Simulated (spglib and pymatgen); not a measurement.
Simulated powder pattern, Co Kα, λ = 1.79026 Å (kinematic, ideal powder, no thermal factors, no anomalous dispersion; the 14 strongest lines at most, above 1 %, up to 2θ = 90°):

```json
[
 {"2θ (°)": "19.53", "I/Imax (%)": "39"},
 {"2θ (°)": "20.28", "I/Imax (%)": "34"},
 {"2θ (°)": "24.31", "I/Imax (%)": "32"},
 {"2θ (°)": "29.38", "I/Imax (%)": "93"},
 {"2θ (°)": "30.15", "I/Imax (%)": "43"},
 {"2θ (°)": "31.63", "I/Imax (%)": "91"},
 {"2θ (°)": "33.22", "I/Imax (%)": "91"},
 {"2θ (°)": "33.70", "I/Imax (%)": "81"},
 {"2θ (°)": "34.15", "I/Imax (%)": "100"},
 {"2θ (°)": "51.62", "I/Imax (%)": "30"},
 {"2θ (°)": "53.07", "I/Imax (%)": "64"},
 {"2θ (°)": "57.04", "I/Imax (%)": "32"},
 {"2θ (°)": "57.97", "I/Imax (%)": "35"},
 {"2θ (°)": "57.98", "I/Imax (%)": "36"}
]
```

Question: To which candidate does the pattern belong?
A) GeSe2, Fdd2 (No. 43), a = 12.3291 Å, b = 24.0320 Å, c = 7.9416 Å, α = β = γ = 90.00°
B) ZrBr2, R-3, hexagonal axes (No. 148), a = b = 13.6628 Å, c = 9.4990 Å, α = β = 90.00°, γ = 120.00°
C) GeBr4, P2₁/c (No. 14), a = 10.4263 Å, b = 6.8839 Å, c = 10.6255 Å, α = γ = 90.00°, β = 102.77°
D) GeSe, Fm-3m (No. 225), a = b = c = 5.6169 Å, α = β = γ = 90.00°

Answer: C, GeBr4, P2₁/c (No. 14), a = 10.4263 Å, b = 6.8839 Å, c = 10.6255 Å, α = γ = 90.00°, β = 102.77°

Other candidates: GeSe2, DFT-relaxed, Materials Project mp-1190257; ZrBr2, DFT-relaxed, Materials Project mp-28495; GeSe, DFT-relaxed, Materials Project mp-10759.

Structure: Materials Project mp-567604, relaxed with DFT. Analysis: spglib and pymatgen, 0.01 Å.
